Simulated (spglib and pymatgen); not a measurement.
A powder of Ce(SiRh)₂ is tetragonal.

Simulated powder pattern, Mo Kα, λ = 0.71073 Å (kinematic, ideal powder, no thermal factors, no anomalous dispersion; the 18 strongest lines at most, above 1 %, up to 2θ = 45°):

| 2θ (°) | I/Imax (%) |
|---|---|
| 8.08 | 6.8 |
| 10.74 | 20 |
| 15.72 | 28 |
| 16.21 | 18 |
| 16.26 | 100 |
| 19.97 | 38 |
| 21.54 | 6.4 |
| 22.65 | 10 |
| 25.52 | 14 |
| 25.83 | 19 |
| 28.30 | 20 |
| 28.39 | 14 |
| 30.38 | 8.6 |
| 32.87 | 8.8 |
| 32.89 | 25 |
| 38.66 | 10 |
| 40.52 | 13 |
| 43.89 | 6.5 |

Problem. Assign Miller indices and find the cell.

Solution. Centring I, a = b = 4.098 Å, c = 10.083 Å, α = β = γ = 90.00°. Lines: 8.08° (002), 10.74° (101), 15.72° (103), 16.21° (004), 16.26° (112), 19.97° (200), 21.54° (114), 22.65° (105), 25.52° (213), 25.83° (204), 28.30° (116), 28.39° (220), 30.38° (215), 32.87° (224), 32.89° (312), 38.66° (208), 40.52° (316), 43.89° (228). The structure behind the pattern has space group I4/mmm (No. 139); the lines alone need not fix it.

The structure is the DFT-relaxed one (GGA, GGA+U or r2SCAN) of Materials Project entry mp-4090. Analysis: spglib and pymatgen, 0.01 Å.
